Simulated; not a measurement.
Breaking the Si1–Si2 bond in H4Si2 (SMILES [SiH2]=[SiH2]) (multiplicity 1 held, fragments rigid). Energies count from the point at 2.159 Å.
Geometry at that point (charge 0, multiplicity 1):
```xyz
6

Si    -1.06325    -0.03369     0.18322
Si     1.06325     0.03369    -0.18322
H     -1.87856     1.17244    -0.07377
H     -1.80227    -1.28606    -0.08306
H      1.87856    -1.17244     0.07377
H      1.80227     1.28606     0.08306
```

Unrestricted levels (U-) break spin symmetry where that is lower. Active spaces are followed from a long bond inwards. Levels need not reach the same state.

Correlated levels freeze the cores.

Codes used: unnamed code (Gaussian basis) for Hartree–Fock, density functionals and correlated methods. Each number belongs to the level named beside it.

Energies in eV.

| R (Å) | U-B3LYP/cc-pV(T+d)Z | U-wB97X-V/cc-pV(T+d)Z | U-SCS-MP2/cc-pV(T+d)Z | U-CCSD/cc-pV(T+d)Z | FIC-MRCISD+Q on CASSCF(4,4)/cc-pV(T+d)Z |
|---|---|---|---|---|---|
| 1.727 | 2.98 | 2.90 | 2.76 | 3.10 | 3.19 |
| 1.943 | 0.55 | 0.49 | 0.37 | 0.57 | 0.63 |
| 2.159 | 0.00 | 0.00 | 0.00 | 0.00 | 0.00 |
| 2.375 | 0.30 | 0.37 | 0.27 | 0.29 | 0.24 |
| 2.591 | 0.89 | 0.99 | 0.81 | 0.90 | 0.83 |
| 2.915 | 1.82 | 1.99 | 1.78 | 1.90 | 1.85 |
| 3.238 | 2.56 | 2.83 | 3.02 | 2.81 | 2.71 |
| 3.778 | 3.10 | 3.29 | 3.18 | 3.18 | 3.28 |
| 4.318 | 3.20 | 3.33 | 3.21 | 3.14 | 3.26 |
| 4.965 | 3.23 | 3.35 | 3.21 | 3.12 | 3.25 |
| 5.829 | 3.23 | 3.36 | 3.21 | 3.12 | 3.25 |
| 6.908 | 3.23 | 3.36 | 3.21 | 3.12 | 3.25 |

Doubts at one or more of the structures used: a spin-contaminated determinant (U-B3LYP/cc-pV(T+d)Z, U-wB97X-V/cc-pV(T+d)Z, U-SCS-MP2/cc-pV(T+d)Z, U-CCSD/cc-pV(T+d)Z); T1 above 0.05 (U-CCSD/cc-pV(T+d)Z).

The program is a quantum-chemistry and plane-wave code.
